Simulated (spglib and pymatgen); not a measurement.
Film: Sr(GeIr)2, I4/mmm (No. 139), a = b = 4.2043 Å, c = 10.8015 Å, α = β = γ = 90.00°.

Substrate: GaAs, F-43m (No. 216), a = b = c = 5.7502 Å, α = β = γ = 90.00°; face (001).

How well do low-index faces of Sr(GeIr)2 match GaAs (001)? Give a small common cell within about 3 % in length and 1 % in angle.

This is not unique; one that fits is lattice matching after Zur and McGill, cells up to 250 Å², about 3 % in length and 1 % in angle, strain as put on the film; geometry alone, chemistry at the interface ignored.

```
film face  film meshes  substrate meshes  area (Å²)  side 1 (Å)  side 2 (Å)  angle (°)  strain 1 (%)  strain 2 (%)
---------  -----------  ----------------  ---------  ----------  ----------  ---------  ------------  ------------
(001)                8                 9      148.8       12.20       12.20       90.0          +2.6          +2.6
(100)             none                 –          –           –           –          –             –             –
(110)             none                 –          –           –           –          –             –             –
(101)                8                12      198.4       11.50       17.25       90.0          -0.8          +2.6
```

GaAs: Structure: Materials Project mp-2534, relaxed with DFT.

Structure: Materials Project mp-978853, relaxed with DFT. Worked out with spglib and pymatgen to 0.01 Å.
